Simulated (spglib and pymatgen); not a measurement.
## Ca5Pt2 in C2/c

Space group C2/c (No. 15); a = 16.1486 Å, b = 6.6644 Å, c = 7.6457 Å, α = 90.00°, β = 97.41°, γ = 90.00°

```csv
atom,site,symmetry,x,y,z
Ca,8f,1,0.4110,0.3914,0.0821
Ca,8f,1,0.2172,0.4210,0.3220
Ca,4e,2,0.0000,0.4273,0.2500
Pt,8f,1,0.1107,0.7134,0.0835
```

Describe the stacking of atomic layers parallel to (010) and the surface mesh of an ideal cut.

Surface mesh 7.646 Å × 16.149 Å, angle 97.4°, area 122.44 Å². The stacking repeats (up to a lateral shift) every 3.332 Å. Layers (atoms within 0.1 Å grouped), per mesh:

| layer | height (Å) | atoms | gap to next (Å) |
|---|---|---|---|
| 1 | 0.03 | Ca3 | 0.21 |
| 2 | 0.24 | Ca2 | 0.70 |
| 3 | 0.94 | Pt2 | 0.49 |
| 4 | 1.43 | Pt2 | 0.70 |
| 5 | 2.12 | Ca2 | 0.21 |
| 6 | 2.34 | Ca3 | 1.03 |

Structure: Materials Project mp-1103570, relaxed with DFT. Worked out with spglib and pymatgen to 0.01 Å.
